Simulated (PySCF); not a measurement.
Gas-phase reaction: 2 AlCl₂OH + 3 Cl → AlCl₃.H₂O + AlCl₃ + ClO

Method: PySCF energies (xtb for GFN2) plus ideal-gas RRHO corrections (1 bar). † marks an energy on the PBE0/def2-TZVP geometry and frequencies; other levels use their own. 6-31G* has spherical d functions here. Open shells (unrestricted): Cl (multiplicity 2), ClO (multiplicity 2); the rest are closed-shell singlets. GFN2 has no spin-polarisation term. Spin-orbit splitting is ignored; it lowers the true energy and changes the entropy of Cl, ClO. B3LYP is the form with VWN-RPA correlation. Adducts (AlCl₃.H₂O) have no counterpoise correction, and HF, PBE, BLYP, B3LYP and PBE0 lack dispersion. AlCl₂OH, AlCl₃.H₂O: computed as isolated molecules; such fragments, hydroxides, amides, oligomers or adducts are transient or little studied in the gas. Warning, point group unlike the PBE0 one: AlCl₂OH (GFN2-xTB).

```json
[
 {"level": "B3LYP/6-31G*", "ΔH°(298 K), kJ": "-327"},
 {"level": "B3LYP/def2-TZVP†", "ΔH°(298 K), kJ": "-322"},
 {"level": "GFN2-xTB", "ΔH°(298 K), kJ": "-234"},
 {"level": "M06-2X/def2-TZVP†", "ΔH°(298 K), kJ": "[?]"},
 {"level": "PBE/def2-SVP", "ΔH°(298 K), kJ": "[?]"},
 {"level": "PBE/def2-TZVP†", "ΔH°(298 K), kJ": "-398"},
 {"level": "PBE0/def2-QZVP†", "ΔH°(298 K), kJ": "-367"},
 {"level": "PBE0/def2-SVP†", "ΔH°(298 K), kJ": "[?]"},
 {"level": "PBE0/def2-TZVP", "ΔH°(298 K), kJ": "[?]"},
 {"level": "ωB97M-V/def2-TZVP†", "ΔH°(298 K), kJ": "-369"},
 {"level": "ωB97X-V/def2-TZVP†", "ΔH°(298 K), kJ": "-366"}
]
```

Q: Fill in the missing entries.

A: 
- M06-2X/def2-TZVP†, ΔH°(298 K), kJ: -351
- PBE/def2-SVP, ΔH°(298 K), kJ: -409
- PBE0/def2-SVP†, ΔH°(298 K), kJ: -372
- PBE0/def2-TZVP, ΔH°(298 K), kJ: -370
